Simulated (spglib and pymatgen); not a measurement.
Lu(SiRu)₂ in I4/mmm

Space group I4/mmm (No. 139); a = b = 4.1443 Å, c = 9.3782 Å, α = β = γ = 90.00°

| atom | site | symmetry | x | y | z |
|---|---|---|---|---|---|
| Lu | 2a | 4/mmm | 0.0000 | 0.0000 | 0.0000 |
| Si | 4e | 4mm | 0.0000 | 0.0000 | 0.3694 |
| Ru | 4d | -4m2 | 0.0000 | 0.5000 | 0.2500 |

### Question
Expand the sites to the full conventional cell.

### Answer
10 atoms, in fractional coordinates:

| atom | x | y | z |
|---|---|---|---|
| Lu | 0.0000 | 0.0000 | 0.0000 |
| Lu | 0.5000 | 0.5000 | 0.5000 |
| Si | 0.0000 | 0.0000 | 0.3694 |
| Si | 0.0000 | 0.0000 | 0.6306 |
| Si | 0.5000 | 0.5000 | 0.1306 |
| Si | 0.5000 | 0.5000 | 0.8694 |
| Ru | 0.0000 | 0.5000 | 0.2500 |
| Ru | 0.0000 | 0.5000 | 0.7500 |
| Ru | 0.5000 | 0.0000 | 0.2500 |
| Ru | 0.5000 | 0.0000 | 0.7500 |

The structure is the DFT-relaxed one (GGA, GGA+U or r2SCAN) of Materials Project entry mp-10453. Worked out with spglib and pymatgen to 0.01 Å.
